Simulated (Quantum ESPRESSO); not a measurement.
# Dipole at the next field: 1T-GeClBr, 1 layer

How the rows were computed: Quantum ESPRESSO 7.5, LDA, GBRV ultrasoft; sawtooth field along the normal with dipole correction, ions clamped, threshold 1e-9 Ry; cell area 13.892 Å².

```
field (V/Å)  dipole (e Å a cell)
          0             −0.02049
        0.1              0.01426
        0.2              0.04901
```

One more run was made and is withheld. What is the dipole at 0.4 V/Å, and what electrostatic thickness 4πα/A follows from the rows?

By hand: The slope is (0.04901 − (−0.02049))/0.2 = 0.3475 e Å²/V, so 4πα/A = 180.95 × 0.3475/13.892 = 4.53 Å. Linear response gives p = −0.02049 + 0.3475 × (0.4) = 0.11851 e Å; a parabola through the three rows gives 0.11851.

**The withheld run.** p = 0.11863 e Å. The line misses by 0.1 % of the induced dipole and the parabola by 0.1 %. The response is linear over this range.

Caveats: Electrons alone respond; local and semilocal functionals tend to overscreen.

Measured cost of this study's runs, whether or not they are used above (Quantum ESPRESSO's pw.x, SCF, LDA, GeBrCl, 3 atoms, k-mesh 12×12×1, cutoff 40 Ry): 4 runs, 35 to 41 s each, on 4 MPI ranks of Intel Xeon Platinum 8375C at 2.90GHz (Ice Lake), shared host.

[Logs are printed without paths, hosts, clocks, repeated set-up lines and the standing remarks that a program may print on its own settings, such as how far it seeks lower states.]
